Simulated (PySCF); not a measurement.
C$_{3}$H$_{10}$SSi, SMILES `C[Si](C)(C)S` (C–Si–S–H torsion 180°), neutral singlet in the gas phase. 

Z-matrix (Å, degrees):
```
Si
C 1 1.8717
H 2 1.0915 1 111.25
H 2 1.0915 3 108.14 1 122.45
H 2 1.0928 3 107.94 4 116.53
C 1 1.8732 2 111.03 3 179.04
H 6 1.0911 1 110.95 2 -57.07
H 6 1.0920 7 107.91 1 122.02
H 6 1.0935 7 108.29 8 116.44
C 1 1.8732 2 111.03 3 -58.40
H 10 1.0911 1 110.95 2 57.07
H 10 1.0920 11 107.91 1 -122.02
H 10 1.0935 11 108.29 12 -116.44
S 1 2.1679 2 104.50 3 60.32
H 14 1.3441 1 95.41 2 180.00
```
Charge 0, multiplicity 1.

All levels are single points at this geometry (B3LYP-D3(BJ)/def2-TZVP); Pople sets use spherical d functions. Orbital energies aren't observables, and empty levels follow the basis.

| level | HOMO (eV) | LUMO (eV) | gap (eV) | dipole (D) | vertical IE, Delta-SCF (eV) |
|---|---|---|---|---|---|
| B3LYP-D3(BJ)/def2-TZVP in PySCF | -6.78 | 0.20 | 6.98 | 1.79 | – |
| PBE-D3(BJ)/def2-TZVP in PySCF | -5.79 | -0.33 | 5.46 | 1.78 | – |
| B3LYP/6-311+G** in PySCF | -6.80 | -0.48 | 6.33 | 2.00 | – |
| B3LYP/LANL2DZ in PySCF | -6.73 | 1.29 | 8.02 | 2.47 | – |
| BP86/6-31G* in PySCF | -5.69 | 0.24 | 5.93 | 2.23 | – |
| M06-2X/6-31G* in PySCF | -8.05 | 2.14 | 10.19 | 2.26 | – |
